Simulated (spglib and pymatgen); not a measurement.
Space group I4/mmm (No. 139); a = b = 4.081 Å, c = 10.958 Å, α = β = γ = 90.00°

| atom | site | symmetry | x | y | z |
|---|---|---|---|---|---|
| La | 2a | 4/mmm | 0.0000 | 0.0000 | 0.0000 |
| Fe | 4d | -4m2 | 0.0000 | 0.5000 | 0.2500 |
| Ge | 4e | 4mm | 0.0000 | 0.0000 | 0.3790 |

**Question.** Do the factor-group analysis of the Γ-point phonons.

**Answer.** Point group 4/mmm, 5 atoms in the primitive cell, 15 modes. Γ = A1g + B1g + 2Eg + 3A2u + 3Eu. Acoustic: A2u + Eu. IR active: 2A2u + 2Eu. Raman active: A1g + B1g + 2Eg. Silent: none. (Labels as in phonopy's character tables, standard setting.)

The structure is the DFT-relaxed one (GGA, GGA+U or r2SCAN) of Materials Project entry mp-20527. (spglib and pymatgen; tolerance 0.01 Å.)
